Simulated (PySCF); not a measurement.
Isomers of C2H5B. Gas-phase values, no solvent. One relaxed conformer stands for each flexible species; it need not be the lowest. Strings in code marks are SMILES.

All values below come from PBE-D3(BJ)/def2-TZVP // B3LYP-D3(BJ)/def2-TZVP (PySCF). All candidates: neutral, multiplicity 1. 

| Quantity | Value |
|---|---|
| LUMO | -2.37 eV |
| dipole moment | 0.11 D |
| HOMO–LUMO gap | 2.83 eV |

Name which member has these values.
A) `C=BC`
B) `[H]/B=C/C`
C) `B1CC1`

B, `[H]/B=C/C`. The others give `C=BC`: -1.68 eV, 1.67 D, 3.40 eV; `B1CC1`: -2.31 eV, 0.32 D, 3.83 eV
